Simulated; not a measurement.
# 3-layer 1T-GeClBr (AA) in a perpendicular field, part 3 of 3

Aim: how the 3-layer 1T-GeClBr (AA) screens a field along its normal, and what the field does to its bands. A positive field points along +c.

Plane-wave DFT, PBE-D3(BJ), built-in PAW.

So far, gap along the path (eV): step 3 (single point, field 0, start network) 2.01; step 4 (field 0.1 V/Å) 1.69; step 5 (field -0.1 V/Å) 2.29; step 6 (field 0.5 V/Å) 0.445.

## Step 7: Atoms held, field -0.3 V/Å

Contents of input.yaml:

```yaml
crystal:
  lattice:
    - [3.9466736713, 0.0, 0.0]
    - [-1.9733368357, 3.4179196598, 0.0]
    - [0.0, 0.0, 33.4243882661]
  atoms:
    - { symbol: Br, position: [0.6666666667, 0.3333333333, 0.2692644643] }
    - { symbol: Ge, position: [0.0, 0.0, 0.3189303944] }
    - { symbol: Cl, position: [0.3333333333, 0.6666666667, 0.3619894433] }
    - { symbol: Br, position: [0.6666666667, 0.3333333333, 0.453684748] }
    - { symbol: Ge, position: [0.0, 0.0, 0.5032103365] }
    - { symbol: Cl, position: [0.3333333333, 0.6666666667, 0.5462266951] }
    - { symbol: Br, position: [0.6666666667, 0.3333333333, 0.6379102653] }
    - { symbol: Ge, position: [0.0, 0.0, 0.6875008305] }
    - { symbol: Cl, position: [0.3333333333, 0.6666666667, 0.7307355357] }
kpoints:
  mp_grid: { grid: [18, 18, 1] }
  band_path:
    path: [[0, 0, 0], [0.5, 0, 0], [0.33333333, 0.33333333, 0], [0, 0, 0]]
    npoints: 16
hamiltonian:
  xc: pbe
  dispersion: d3bj
scf:
  occupations: { method: fermi_dirac, width: 0.05 }
  convergence: { dr2_threshold: 1.0e-10 }
efield:
  axis: 3
  dipole_correction: true
  ramp_position: 0.9596
  ramp_width: 0.0755
  amplitude: -0.3
output:
  dos: { projected: true, e_range: [-6, 5] }
  bader: true
  write_potential: true
  write_density: true
  volumetric_format: npy
  elf: true
```

Run with:

```bash
$ dft run input.yaml --threads 4 --pin off --max-ram 6144MiB --backend cpu --events-out ev --progress --plain --runs-dir out
```

Numbers of over 12 decimals in the logs are rounded to 6 here.

What it wrote:

```text
[...]
Crystal: 9 atoms, lattice volume = 450.875 Å³
Basis set: ecut = 420 eV, 8943 PW (Γ)
Bands: 51, of which v1, the nominal top of the filled ones, is band 42 counted from 1 (41 counted from 0)
Symmetry: 6 space group operations
[...]
k-points: 37 of 324 (time reversal used)
[...]
--- Bader charges: 9 sites ---
  site symbol  charge [e]  shift [e]
     0     Br     -0.4639     0.0001
     1     Ge      1.0468     0.0002
     2     Cl     -0.5827     0.0001
     3     Br     -0.4627     0.0001
     4     Ge      1.0454     0.0002
     5     Cl     -0.5827     0.0001
     6     Br     -0.4629     0.0001
     7     Ge      1.0463     0.0002
     8     Cl     -0.5837     0.0001
  estimated error of the sums over rays = 2.8e-4 e
[key lines of the parts left out:]
SCF converged after 13 iterations
Free energy (F): -24480.834651 eV
Fermi energy:    0.141977 eV
Dipole field:    D = -0.148288 V/Å  (p = -0.369488 e·Å, saw-weighted, corrected)
```

It took 66 s on 4 threads of Arm Neoverse V1, shared host; peak memory 1.4 GiB; 4.3 min of CPU time.

The dipole is -0.369 e·Å, -0.305 e·Å from its value without field, and the gap 2.170 eV.

## Step 8: Response, atoms held

This step: plane-wave DFT, PBE-D3(BJ), built-in PAW; response to a field along the normal, atoms held.

The dipoles give the slope, and the difference of two potentials shows where the field is screened.

This step gave:

| Property | Result |
| --- | --- |
| equivalent conductor thickness p/(ε₀AE) | 13.66 Å |
| distance between the outer atoms | 15.42 Å |

Table of dipole of the cell by applied field:

| applied field (V/Å) | dipole of the cell (e·Å) |
| --- | --- |
| -0.300 | -0.369 |
| -0.100 | -0.166 |
| 0.000 | -0.0640 |
| 0.100 | 0.0379 |
| 0.500 | 0.449 |

Local field over the applied field, running mean. From the potentials at -0.1 and 0.1 V/Å; running mean over 2.5 Å. Table of local field over applied field by z:

```csv
z (Å),local field over applied field
5,0.998
6,0.977
7,0.843
8,0.529
9,0.215
10,0.0930
11,0.108
12,0.244
13,0.453
14,0.454
15,0.244
16,0.0999
17,0.0978
18,0.211
19,0.429
20,0.470
21,0.281
22,0.111
23,0.0926
24,0.187
25,0.459
26,0.781
27,0.963
28,0.996
29,1.000
```

Electrons, planar mean, per unit field. Induced electron density against z:

| z (Å) | induced electron density (e/Å³ per V/Å) |
| --- | --- |
| 4.5 | 2.4e-6 |
| 5.0 | 8.4e-6 |
| 5.5 | 2.9e-5 |
| 6.0 | 9.8e-5 |
| 6.5 | 3.0e-4 |
| 7.0 | 8.6e-4 |
| 7.5 | 0.00212 |
| 8.0 | 0.00348 |
| 8.5 | 0.00226 |
| 9.0 | 9.7e-4 |
| 9.5 | 3.0e-4 |
| 10.0 | -3.4e-4 |
| 10.5 | -2.2e-4 |
| 11.0 | 3.1e-4 |
| 11.5 | -4.9e-4 |
| 12.0 | -0.00106 |
| 12.5 | -0.00211 |
| 13.0 | -0.00251 |
| 13.5 | -2.6e-4 |
| 14.0 | 0.00229 |
| 14.5 | 0.00269 |
| 15.0 | 0.00124 |
| 15.5 | 5.1e-4 |
| 16.0 | -2.0e-4 |
| 16.5 | -3.3e-4 |
| 17.0 | 2.9e-4 |
| 17.5 | -2.1e-4 |
| 18.0 | -8.7e-4 |
| 18.5 | -0.00180 |
| 19.0 | -0.00274 |
| 19.5 | -0.00111 |
| 20.0 | 0.00157 |
| 20.5 | 0.00300 |
| 21.0 | 0.00162 |
| 21.5 | 6.9e-4 |
| 22.0 | -1.1e-5 |
| 22.5 | -3.5e-4 |
| 23.0 | 7.7e-5 |
| 23.5 | 1.1e-4 |
| 24.0 | -7.5e-4 |
| 24.5 | -0.00152 |
| 25.0 | -0.00282 |
| 25.5 | -0.00292 |
| 26.0 | -0.00140 |
| 26.5 | -5.1e-4 |
| 27.0 | -1.6e-4 |
| 27.5 | -4.7e-5 |
| 28.0 | -1.3e-5 |
| 28.5 | -3.5e-6 |
| 29.0 | -9.2e-7 |

The smaller of the gaps on the path and on the k-mesh, counted as 0 under 0.03 eV. Gap against applied field:

```csv
applied field (V/Å),gap (eV)
-0.300,2.17
-0.100,2.29
0.000,2.01
0.100,1.69
0.500,0.445
```

By hand: between -0.1 and 0.1 V/Å the dipole changes by 0.2037 e·Å, a slope of 1.019 e·Å²/V. A perfect conductor of thickness t has p = ε₀AEt, so t = 180.95 × 1.019 / 13.489 = 13.66 Å (e/ε₀ = 180.95 V·Å, A in Å²).

The induced dipole is that of a conductor 13.66 Å thick.

## Step 9: A changed input

This step: plane-wave DFT, PBE-D3(BJ), built-in PAW.

An input spoilt on purpose, to show how the run answers: it repeats the earlier run at 0.1 V/Å with efield.axis from 3 to 0, and scf.max_iter set to 75.

Edit input.yaml of step 7 so:

```diff
@@ -26,11 +26,10 @@
   convergence: { dr2_threshold: 1.0e-10 }
+  max_iter: 75
 efield:
-  axis: 3
+  axis: 0
   dipole_correction: true
-  ramp_position: 0.9596
-  ramp_width: 0.0755
-  amplitude: -0.3
+  ramp_position: 0.9617
+  ramp_width: 0.0712
+  amplitude: 0.1
 output:
-  dos: { projected: true, e_range: [-6, 5] }
-  bader: true
   write_potential: true
@@ -38,2 +37 @@
   volumetric_format: npy
-  elf: true
```

What it wrote:

```text
Error: invalid value for `efield.axis`: must be in [1, 3]; got 0
```

Wall time 0.03 s (4 threads); peak memory 0.031 GiB.

The run ended with an error.

The program's message: “Error: invalid value for `efield.axis`: must be in [1, 3]; got 0”

The fault put into the input: an axis of 0, outside the range 1 to 3.

## Step 10: Results

| Quantity | Value |
| --- | --- |
| gap without field | 2.01 eV |
| ionisation energy, upper face | 6.91 eV |
| electron affinity, upper face | 4.90 eV |
| step between the vacuum levels | 0.859 eV |
| equivalent conductor thickness, atoms held | 13.7 Å |

**Reading.** The induced dipole equals that of a perfect conductor 13.66 Å thick, while the outer atoms lie 15.42 Å apart; an out-of-plane ε follows only once a thickness t is chosen, by 1 − 1/ε = 13.66 Å / t. The two faces differ: the vacuum level above lies 0.86 eV higher than the one below. The gap goes from 2.01 eV to 0.44 eV at 0.5 V/Å. With the field reversed the gap is 2.17 eV at -0.3 V/Å. Semilocal functionals give gaps that are too small, and excitons are not included. Spin-orbit coupling is left out.

[Logs are printed without paths, hosts, clocks, repeated set-up lines and the standing remarks that a program may print on its own settings, such as how far it seeks lower states.]

[Hosts, paths, dates, database ids (printed as entryN), source tags and the programs' standing remarks are cut or masked in the printed files.]

[Maps of the electrostatic potential energy from the program leave out the sawtooth potential of an applied field or a dipole correction, so their vacuum need not be flat; planar profiles and work functions include it.]
